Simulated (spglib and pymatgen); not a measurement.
# YCuPbS3 in Cmcm

Space group Cmcm (No. 63); a = 3.9298 Å, b = 13.0532 Å, c = 10.2778 Å, α = 90.00°, β = 90.00°, γ = 90.00°

```tsv
atom	site	symmetry	x	y	z
Y	4b	2/m..	0.0000	0.5000	0.0000
Cu	4c	m2m	0.0000	0.0342	0.7500
Pb	4c	m2m	0.0000	0.2515	0.2500
S	4c	m2m	0.0000	0.5739	0.2500
S	8f	m..	0.0000	0.1384	0.5682
```

**Question.** Do the factor-group analysis of the Γ-point phonons.

**Answer.** Point group mmm, 12 atoms in the primitive cell, 36 modes. Γ = 5Ag + 4B1g + B2g + 5B3g + 2Au + 7B1u + 7B2u + 5B3u. Acoustic: B1u + B2u + B3u. IR active: 6B1u + 6B2u + 4B3u. Raman active: 5Ag + 4B1g + B2g + 5B3g. Silent: 2Au. (Labels as in phonopy's character tables, standard setting.)

**Question.** State what symmetry allows for the dielectric, piezoelectric and elastic tensors.

**Answer.** 
```
Property                                                                                Value
------------------------  -------------------------------------------------------------------
Point group                                                                               mmm
Centre of inversion                                                                       yes
Chiral (Sohncke) group                                                                     no
Spontaneous polarisation                                                            forbidden
Dielectric tensor                                       3 independent; non-zero ε11, ε22, ε33
Piezoelectric tensor                                                                 all zero
Elastic tensor            9 independent; non-zero C11, C12, C13, C22, C23, C33, C44, C55, C66
```

(Cartesian frame: a along x, b in the xy plane; Voigt indices.)

Structure: Materials Project mp-865203, relaxed with DFT. Analysis: spglib and pymatgen, 0.01 Å.
